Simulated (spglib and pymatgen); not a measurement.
Space group P6₃mc (No. 186); a = b = 10.2837 Å, c = 6.4799 Å, α = β = 90.00°, γ = 120.00°

| atom | site | symmetry | x | y | z |
|---|---|---|---|---|---|
| La | 2b | 3m. | 0.3333 | 0.6667 | 0.4674 |
| La | 6c | .m. | 0.1255 | 0.2510 | 0.2500 |
| La | 6c | .m. | 0.5402 | 0.0803 | 0.4400 |
| Ir | 6c | .m. | 0.3777 | 0.1889 | 0.1880 |

Q: Which reflections appear in the electron diffraction pattern down [011]?

A: one of each Friedel pair, out to 0.45 1/Å (kinematic intensities, thin crystal, no double diffraction; above 0.5 % of the strongest):

```json
[
 {"hkl": "100", "g (1/Å)": "0.112", "d (Å)": "8.906", "I (%)": "0.5"},
 {"hkl": "1 -1 1", "g (1/Å)": "0.191", "d (Å)": "5.240", "I (%)": "8.7"},
 {"hkl": "0 1 -1", "g (1/Å)": "0.191", "d (Å)": "5.240", "I (%)": "8.7"},
 {"hkl": "200", "g (1/Å)": "0.225", "d (Å)": "4.453", "I (%)": "2.7"},
 {"hkl": "3 -1 1", "g (1/Å)": "0.335", "d (Å)": "2.987", "I (%)": "75"},
 {"hkl": "2 1 -1", "g (1/Å)": "0.335", "d (Å)": "2.987", "I (%)": "75"},
 {"hkl": "300", "g (1/Å)": "0.337", "d (Å)": "2.969", "I (%)": "67"},
 {"hkl": "1 -2 2", "g (1/Å)": "0.365", "d (Å)": "2.741", "I (%)": "20"},
 {"hkl": "2 -2 2", "g (1/Å)": "0.382", "d (Å)": "2.620", "I (%)": "100"},
 {"hkl": "0 2 -2", "g (1/Å)": "0.382", "d (Å)": "2.620", "I (%)": "100"},
 {"hkl": "3 -2 2", "g (1/Å)": "0.428", "d (Å)": "2.334", "I (%)": "19"},
 {"hkl": "1 2 -2", "g (1/Å)": "0.428", "d (Å)": "2.334", "I (%)": "19"},
 {"hkl": "4 -1 1", "g (1/Å)": "0.433", "d (Å)": "2.308", "I (%)": "13"},
 {"hkl": "3 1 -1", "g (1/Å)": "0.433", "d (Å)": "2.308", "I (%)": "13"},
 {"hkl": "400", "g (1/Å)": "0.449", "d (Å)": "2.226", "I (%)": "16"}
]
```

Structure: Materials Project mp-1105837, relaxed with DFT. (spglib and pymatgen; tolerance 0.01 Å.)
